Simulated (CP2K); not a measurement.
CP2K run on a (100) slab of AgCl (cut from a parent of space group no. 225; 4 atoms in the cell): self-consistent single point.

Method: PBE, GPW, DZVP-MOLOPT-SR-GTH basis, GTH-PBE potentials (GTH_POTENTIALS) run with CP2K.

```xyz
4
Lattice="3.9048 0.0000 0.0000 -3.9048 3.9048 0.0000 0.0000 0.0000 16.7612" Properties=species:S:1:pos:R:3 pbc="T T T"
Ag     0.0000     0.0000     9.7612
Ag     1.9524     1.9524     7.0000
Cl     0.0000     0.0000     7.0000
Cl     1.9524     1.9524     9.7612
```

Reference input (self-consistent single point, DFT PBE, GPW, DZVP-MOLOPT-SR-GTH basis, GTH-PBE potentials (GTH_POTENTIALS)): CUTOFF = 500 Ry; REL_CUTOFF = 50 Ry; SMEAR/METHOD = FERMI_DIRAC; ELECTRONIC_TEMPERATURE = 232.09 K; KPOINTS/SCHEME = MONKHORST-PACK 4 4 1; GAMMA_CENTERED = T; XC_FUNCTIONAL = PBE; Ag/BASIS_SET = DZVP-MOLOPT-SR-GTH-q11; Ag/POTENTIAL = GTH-PBE-q11; Cl/BASIS_SET = DZVP-MOLOPT-SR-GTH-q7; Cl/POTENTIAL = GTH-PBE-q7; METHOD = GPW. This run's input differs from it in these lines:

```diff
@@ -40,3 +40,3 @@
     &KPOINTS
-      SCHEME MONKHORST-PACK 4 4 1
+      SCHEME MONKHORST-PACK 22 22 1
       GAMMA_CENTERED T
```

Output, abridged:

```
 SCF WAVEFUNCTION OPTIMIZATION

  Step     Update method      Time    Convergence         Total energy    Change
     1 NoMix/Diag. 0.40E+00      -     2.06204280      -104.0460949948 -1.04E+02
     2 Broy./Diag. 0.40E+00      -     0.04958071      -103.6072367192  4.39E-01
     3 Broy./Diag. 0.40E+00      -     0.04864630      -103.8879883761 -2.81E-01
     4 Broy./Diag. 0.40E+00      -     0.00369018      -104.0421607753 -1.54E-01
     5 Broy./Diag. 0.40E+00      -     0.00240623      -104.0446659433 -2.51E-03
     6 Broy./Diag. 0.40E+00      -     0.00127618      -104.0404853925  4.18E-03
   [... 13 lines left out ...]
    20 Broy./Diag. 0.40E+00      -     0.00000762      -104.0502278203 -2.06E-05
    21 Broy./Diag. 0.40E+00      -     0.00000347      -104.0502359850 -8.16E-06
    22 Broy./Diag. 0.40E+00      -     0.00000124      -104.0502341998  1.79E-06
    23 Broy./Diag. 0.40E+00      -     0.00000029      -104.0502346980 -4.98E-07
  *** SCF run converged in    23 steps ***

  Overlap energy of the core charge distribution:               0.00000000001587
  Self energy of the core charge distribution:               -187.19409631276434
  Core Hamiltonian energy:                                     56.61708765077169
  Hartree energy:                                              44.01266126828499
  Exchange-correlation energy:                                -17.48588730431442
  Electronic entropic energy:                                  -0.00000000000000
  Fermi energy:                                                -0.06041578409191

  Total energy:                                              -104.05023469800622
  Total energy (extrapolated to T->0):                       -104.05023469800622

                     Mulliken Population Analysis

   [... lines left out ...]

 STRESS| Analytical stress tensor [bar]
 STRESS|                        x                   y                   z
 STRESS|      x       -2.21297433889E+03  -1.76850074841E-01   4.77974032624E-06
 STRESS|      y       -1.76850074841E-01  -2.21323282580E+03  -4.78023685008E-06
 STRESS|      z        4.77974032624E-06  -4.78023685008E-06   5.24610986969E+03
 STRESS| 1/3 Trace                                             2.73300901664E+02
```

The run converged in 23 iterations. Against the reference run the free energy goes down by 3.4 meV/atom, the largest force hardly changes (0.303 to 0.309 eV/Å) and the gap on the mesh moves little (1.205 to 1.210 eV).

The starting cell has typed, rounded lattice constants, without a prior relaxation at this level. The slab is cut from that crystal, and its faces are unrelaxed. Its lattice was rescaled by up to half a per cent. Spin polarisation is off, though cut faces can carry moments; a gap of a slab can lie between surface states. Values carry the incompleteness of an atom-centred basis.

Cost on one core of a shared machine: roughly 70 s.
